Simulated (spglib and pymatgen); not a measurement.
Simulated powder pattern, Co Kα, λ = 1.79026 Å (kinematic, ideal powder, no thermal factors, no anomalous dispersion; the 14 strongest lines at most, above 1 %, up to 2θ = 90°):

```
2θ (°)  I/Imax (%)
------  ----------
28.42           31
33.51           15
37.21          100
38.76           65
51.24           12
52.15           32
55.97           31
63.96          7.9
66.05           14
66.83          9.5
67.60           12
69.15           35
79.30           12
83.16          9.8
```

Question: To which candidate does the pattern belong?
A. Eu2VO4, I4/mmm (No. 139), a = b = 3.8149 Å, c = 12.4219 Å, α = β = γ = 90.00°
B. EuTiO3, Pm-3m (No. 221), a = b = c = 3.9039 Å, α = β = γ = 90.00°
C. VBiO4, I4₁/amd, origin choice 1 (No. 141), a = b = 7.3015 Å, c = 6.4381 Å, α = β = γ = 90.00°
D. EuVO4, I4₁/a, origin choice 1 (No. 88), a = b = 5.1098 Å, c = 11.3863 Å, α = β = γ = 90.00°

Answer: A, Eu2VO4, I4/mmm (No. 139), a = b = 3.8149 Å, c = 12.4219 Å, α = β = γ = 90.00°

Other candidates: EuVO4, DFT-relaxed, Materials Project mp-1095395; VBiO4, DFT-relaxed, Materials Project mp-545850; EuTiO3, DFT-relaxed, Materials Project mp-22246.

Coordinates from mp-19815 of the Materials Project (computed, not measured). Worked out with spglib and pymatgen to 0.01 Å.
